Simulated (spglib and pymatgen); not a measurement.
Space group Pmmn, origin choice 1 (No. 59); a = 7.528 Å, b = 14.055 Å, c = 6.935 Å, α = β = γ = 90.00°

```
atom  site  symmetry       x       y       z
----  ----  --------  ------  ------  ------
Cs      4e       m..  0.0000  0.2469  0.1665
Cs      2a       mm2  0.0000  0.0000  0.5611
Pb      4f       .m.  0.2834  0.0000  0.0480
Pb      4e       m..  0.5000  0.1149  0.3452
Au      2b       mm2  0.0000  0.5000  0.3024
```

All Au atoms are moved by 0.15 Å along [110], the rest is kept.

**Question.** What space group results, and how do the sites split?

**Answer.** Monoclinic, point group m (order 2, from 8), Pearson symbol mP16. Geometry alone; nothing is said of energy. Sites in one of the equivalent settings:

Space group Pc (No. 7); a = 7.5277 Å, b = 6.9349 Å, c = 15.9439 Å, α = γ = 90.00°, β = 118.17°

```csv
atom,site,symmetry,x,y,z
Cs,2a,1,0.2469,0.1665,0.2469
Cs,2a,1,0.7531,0.1665,0.7531
Cs,2a,1,0.0000,0.5611,0.0000
Pb,2a,1,0.2834,0.0480,0.0000
Pb,2a,1,0.7166,0.0480,0.0000
Pb,2a,1,0.6149,0.6548,0.6149
Pb,2a,1,0.3851,0.6548,0.3851
Au,2a,1,0.5000,0.3024,0.4906
```

The structure is the DFT-relaxed one (GGA, GGA+U or r2SCAN) of Materials Project entry mp-1183951. (spglib and pymatgen; tolerance 0.01 Å.)
